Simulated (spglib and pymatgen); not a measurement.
# Hf2Al3Pd in P6₃/mmc

Space group P6₃/mmc (No. 194); a = 5.295 Å, b = 5.295 Å, c = 8.316 Å, α = 90.00°, β = 90.00°, γ = 120.00°

| atom | site | symmetry | x | y | z |
|---|---|---|---|---|---|
| Hf | 4f | 3m. | 0.6667 | 0.3333 | 0.0672 |
| Al | 6h | mm2 | 0.1695 | 0.3391 | 0.2500 |
| Pd | 2a | -3m. | 0.0000 | 0.0000 | 0.0000 |

Task: What layers does a cut along (001) meet, and what is the surface unit cell?

Result: Surface mesh 5.295 Å × 5.295 Å, angle 120.0°, area 24.28 Å². The stacking repeats (up to a lateral shift) every 8.316 Å. Layers (atoms within 0.1 Å grouped), per mesh:

| layer | height (Å) | atoms | gap to next (Å) |
|---|---|---|---|
| 1 | 0.00 | Hf | 0.56 |
| 2 | 0.56 | Pd | 0.56 |
| 3 | 1.12 | Hf | 1.52 |
| 4 | 2.64 | Al3 | 1.52 |
| 5 | 4.16 | Hf | 0.56 |
| 6 | 4.72 | Pd | 0.56 |
| 7 | 5.28 | Hf | 1.52 |
| 8 | 6.80 | Al3 | 1.52 |

The structure is the DFT-relaxed one (GGA, GGA+U or r2SCAN) of Materials Project entry mp-1223870. Worked out with spglib and pymatgen to 0.01 Å.
